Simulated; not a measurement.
# Gate voltage at the highest density: 1T-CdClI monolayer

A layer charged from two gates alike needs a voltage that grows with the carrier density; the slope is e over the total capacitance.

**Method.** Plane waves with PAW datasets (the program's set soft_2), r2SCAN-D4; isolated slab, charged sheets 4.5 Å from the outer atoms behind model barriers, atoms held, Fermi-Dirac smearing of 0.02585 eV. The voltage is that of the gates (their mean) against the layer's Fermi level, from the uncharged case, which has a gap of 3.01 eV.

```
  run  added electrons (10¹³ per cm²)  gate voltage (V)
run 1                           −1.00             −1.87
run 2                           −2.00             −2.25
run 3                           −4.00             −2.99
run 4                           −7.00             −4.09
run 5                          −11.00                 ?
```

Q: Estimate the withheld value from the rows shown.

A least-squares line through the 4 rows shown has slope 0.3695 and intercept −1.5068; no row lies more than 0.01 V off it. The capacitance is 1.602/0.3695 = 4.34 µF/cm², against 3.94 µF/cm² for plates 4.5 Å apart in vacuum on both sides; it is the larger, as where the added charge has its centre outside the outer atoms (not examined here). The intercept is mostly the shift of the Fermi level from inside the gap to the band edge. At −11.00 it gives 0.3695 × (−11.00) + (−1.5068) = −5.57 V, beyond the rows fitted. Rounding and scatter of the rows alone allow about ±0.016 V there.

The run itself gives −5.56 V: a miss of +0.01 V, or 0.2 % of the value. The line holds within the rounding of the rows.

**Limits.** The gates are model sheets, not atoms, and low densities sample few k-points. Spin-orbit coupling is left out, which changes the bands of elements this heavy.

Wall times in the study that this comes from, which may hold more runs than are used here (r2SCAN-D4, CdICl, 3 atoms, cutoff 500 eV), all on 4 threads of Arm Neoverse V1, shared host:

| run | charge | k-mesh | wall time |
| --- | --- | --- | --- |
| cell relaxation | 0 | 12×12×1 | 3 min |
| SCF, bands and DOS | 0 | 42×42×1 | 4.1 min |
| SCF and bands | +0.014416 | 42×42×1 | 4 min |
| SCF and bands | +0.028834 | 42×42×1 | 3.9 min |
| SCF and bands | +0.057668 | 42×42×1 | 4 min |
| SCF and bands | +0.100918 | 42×42×1 | 4.1 min |
| SCF and bands | +0.158584 | 42×42×1 | 4.3 min |
| SCF, bands and DOS | -0.028834 | 42×42×1 | 4.1 min |
| SCF, bands and DOS | -0.0865 | 42×42×1 | 4.2 min |

[Logs are printed without paths, hosts, clocks, repeated set-up lines and the standing remarks that a program may print on its own settings, such as how far it seeks lower states.]
